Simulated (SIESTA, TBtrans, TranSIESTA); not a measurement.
# Guests and defects between Ag chains

With the same Ag chains as leads, which guests or defects pass current best?

**Method.** SIESTA 5.4.2 with TranSIESTA and TBtrans: numerical atomic orbitals, PseudoDojo norm-conserving files converted to PSML, energy shift 0.01 Ry unless named, half-infinite leads by self-energies, 300 K. The conductance is the thermal mean of T(E) in units of G0 = 2e²/h for one cell. All rows: PBE, DZP, open boundaries.

Results:

```
row                       bridge  relaxed  distance between chain ends (Å)   G (G0)  thermopower (µV/K)
  1  one bond drawn out by 0.5 Å       no                              3.2    0.938              −0.358
  2  one bond drawn out by 0.8 Å       no                              3.5    0.824              −0.893
  3   a C atom bridging one bond      yes                              3.0    0.732               −1.07
  4           one S atom in line      yes                              4.6    0.369                5.01
  5          two C atoms in line      yes                              5.3    0.293                21.6
  6        CO on top of one atom       no                              5.3    0.100                51.0
  7                           CO      yes                              5.4   0.0190                2.74
  8                     C5 chain      yes                              9.2  1.32e−4                10.7
```

What this shows: The conductance runs from 0.938 G0 (one bond drawn out by 0.5 Å) to 1.32e−4 G0 (C5 chain), a factor of 7100; the bare chain has 1.00 channels at its Fermi level. 3 of the 8 pass over half of those channels and 2 under 2 %.

What the numbers leave out: Evenly spaced chains of single atoms are idealised leads; no spin-orbit coupling. Where a guest sits on top of or beside the chain, the chain is unbroken and the distance spans its own bonds. No row is spin-polarised. Lone O2, N, B, C or O guests can be open-shell. Some rows are relaxed and some keep typed bond lengths, so part of the order can come from that difference. Of the 420 sessions of this class, the number left out whole is 136, for an early edition of the runs, faulty files, no convergence, a gapped lead or one at a band edge, G over 15 % from T(E_F), a Fermi level near vacuum, forces over 9 eV/Å or a relaxation far from its end, over 0.1 electron out of balance, couplings past the next layer or a poor join to the electrodes, a rerun that disagreed, or no guest. 63 sessions, partly the same, have records that are kept apart from joined tables.

Measured cost of this study's runs, whether or not they are used above (PBE, basis DZP), on shared hosts:

| program | run | formula | atoms | k-mesh | transverse mesh | hardware | runs | wall time |
| --- | --- | --- | --- | --- | --- | --- | --- | --- |
| SIESTA | SCF | Ag | 3 | 1×1×2 | 1×1 | 2 MPI ranks of Arm Neoverse V2 | 2 | 4.1 to 4.5 s each |
| TranSIESTA | SCF | Ag; Ag10C | 10 to 11 | 1×1×2 | 1×1 | 2 MPI ranks of Arm Neoverse V2 | 2 | 23 to 43 s each |
| TBtrans | transmission | Ag; Ag10C | 10 to 11 | 1×1×2 | 1×1 | 2 MPI ranks of Arm Neoverse V2 | 2 | 2.1 to 2.2 s each |
| SIESTA | SCF | Ag | 3 | 1×1×2 | 1×1 | 1 thread of Intel Xeon at 2.70GHz | 2 | 11 to 12 s each |
| TranSIESTA | SCF | Ag; Ag10S | 10 to 11 | 1×1×2 | 1×1 | 1 thread of Intel Xeon at 2.70GHz | 2 | 68 s to 2 min each |
| TBtrans | transmission | Ag; Ag10S | 10 to 11 | 1×1×2 | 1×1 | 1 thread of Intel Xeon at 2.70GHz | 2 | 4 to 5.7 s each |
| SIESTA | relaxation | Ag10C | 11 | 1×1×4 | – | 2 MPI ranks of Arm Neoverse V2 | 1 | 6.8 min |
| SIESTA | relaxation | Ag10S | 11 | 1×1×4 | – | 1 thread of Intel Xeon at 2.70GHz | 1 | 4.3 min |
| SIESTA | relaxation | Ag5C | 12 | 1×1×4 | – | 2 MPI ranks of Arm Neoverse V1 | 1 | 3 min |
| SIESTA | SCF | Ag | 3 | 1×1×2 | 1×1 | 2 MPI ranks of Arm Neoverse V1 | 2 | 4.9 to 6.3 s each |
| TranSIESTA | SCF | Ag5C; Ag11CO | 12 to 13 | 1×1×2 | 1×1 | 2 MPI ranks of Arm Neoverse V1 | 2 | 36 to 48 s each |
| TBtrans | transmission | Ag5C; Ag11CO | 12 to 13 | 1×1×2 | 1×1 | 2 MPI ranks of Arm Neoverse V1 | 2 | 2.4 to 2.5 s each |
| SIESTA | relaxation | Ag10CO | 12 | 1×1×4 | – | 2 MPI ranks of Intel Xeon Platinum 8259CL at 2.50GHz (Skylake/Cascade Lake) | 1 | 10 min |
| SIESTA | SCF | Ag | 3 | 1×1×2 | 1×1 | 2 MPI ranks of Intel Xeon Platinum 8259CL at 2.50GHz (Skylake/Cascade Lake) | 1 | 9.8 s |
| TranSIESTA | SCF | Ag10CO | 12 | 1×1×2 | 1×1 | 2 MPI ranks of Intel Xeon Platinum 8259CL at 2.50GHz (Skylake/Cascade Lake) | 1 | 52 s |
| TBtrans | transmission | Ag10CO | 12 | 1×1×2 | 1×1 | 2 MPI ranks of Intel Xeon Platinum 8259CL at 2.50GHz (Skylake/Cascade Lake) | 1 | 2.7 s |
| SIESTA | relaxation | Ag2C | 15 | 1×1×3 | – | 2 MPI ranks of Intel Xeon Platinum 8559C (Emerald Rapids) | 1 | 6.4 min |
| SIESTA | SCF | Ag | 3 | 1×1×2 | 1×1 | 2 MPI ranks of Intel Xeon Platinum 8559C (Emerald Rapids) | 1 | 7.5 s |
| TranSIESTA | SCF | Ag2C | 15 | 1×1×2 | 1×1 | 2 MPI ranks of Intel Xeon Platinum 8559C (Emerald Rapids) | 1 | 83 s |
| TBtrans | transmission | Ag2C | 15 | 1×1×2 | 1×1 | 2 MPI ranks of Intel Xeon Platinum 8559C (Emerald Rapids) | 1 | 2.4 s |

Each time is that of one step. Some steps read the files of earlier runs, which need not all be listed here.

[Logs are printed without paths, hosts, clocks, repeated set-up lines and the standing remarks that a program may print on its own settings, such as how far it seeks lower states.]
